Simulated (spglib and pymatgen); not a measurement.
NiSbS structure problem

NiSbS: cubic, a = 5.9287 Å, b = 5.9287 Å, c = 5.9287 Å, α = 90.00°, β = 90.00°, γ = 90.00°.

Problem. Compute d for (231) and (2 -2 1) and their interplanar angle.

Solution. d(231) = 1.585 Å, d(2 -2 1) = 1.976 Å, angle between normals 95.1°; both lie in the zone [1 0 -2].

Problem. Compute d for (-1 1 2) and (133) and their interplanar angle.

Solution. d(-1 1 2) = 2.420 Å, d(133) = 1.360 Å, angle between normals 41.5°; both lie in the zone [-3 5 -4].

Problem. Give the spacings of the planes (021) and (122) and the angle between them.

Solution. d(021) = 2.651 Å, d(122) = 1.976 Å, angle between normals 26.6°; both lie in the zone [2 1 -2].

The structure is the DFT-relaxed one (GGA, GGA+U or r2SCAN) of Materials Project entry mp-3679. By spglib and pymatgen, symprec 0.01 Å.
